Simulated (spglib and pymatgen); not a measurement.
# CeZnNi$_{4}$ in P-6m2

```cif
data_CeNi4Zn
_chemical_formula_sum 'Ce1 Zn1 Ni4'
_space_group_name_H-M_alt 'P-6m2'
_space_group_IT_number 187
_space_group_name_Hall 'P -6 2'
_cell_length_a 4.99016
_cell_length_b 4.99016
_cell_length_c 3.89318
_cell_angle_alpha 90.000
_cell_angle_beta 90.000
_cell_angle_gamma 120.000
loop_
_atom_site_label
_atom_site_type_symbol
_atom_site_symmetry_multiplicity
_atom_site_Wyckoff_symbol
_atom_site_fract_x
_atom_site_fract_y
_atom_site_fract_z
_atom_site_occupancy
Ce1 Ce 1 a 0.00000 0.00000 0.00000 1
Zn1 Zn 1 c 0.33333 0.66667 0.00000 1
Ni1 Ni 1 e 0.66667 0.33333 0.00000 1
Ni2 Ni 3 k 0.50287 0.00574 0.50000 1
```

Decompose the zone-centre vibrations into irreducible representations and say which are IR or Raman active.

Point group -6m2, 6 atoms in the primitive cell, 18 modes. Γ = A1' + A2' + 5E' + 4A2'' + E''. Acoustic: E' + A2''. IR active: 4E' + 3A2''. Raman active: A1' + 4E' + E''. Silent: A2'. (Labels as in phonopy's character tables, standard setting.)

Structure: Materials Project mp-1226673, relaxed with DFT. By spglib and pymatgen, symprec 0.01 Å.
